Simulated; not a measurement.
Z-matrix (Å, degrees):
```
Sc
F 1 1.8411
F 1 1.8412 2 123.53
N 1 1.9696 2 118.12 3 178.29
H 4 1.0290 1 126.57 2 -178.69
H 4 1.0290 5 107.00 1 -179.20
```
Charge 0, multiplicity 1.

Level of theory: frozen-core CCSD(T)/def2-TZVPP // BP86-D3(BJ)/def2-SVP run with an electronic-structure code.

```yaml
HF energy: -1014.59203 Ha
MP2 correlation energy: -1.02180 Ha
```

Q: Estimate the CCSD correlation energy, the (T) correction, the total energy and the T1 diagnostic.

A: 
```yaml
CCSD correlation energy: -1.03610 Ha
"(T) correction": -0.03567 Ha
CCSD(T) total energy: -1015.66380 Ha
T1 diagnostic: 0.016
```
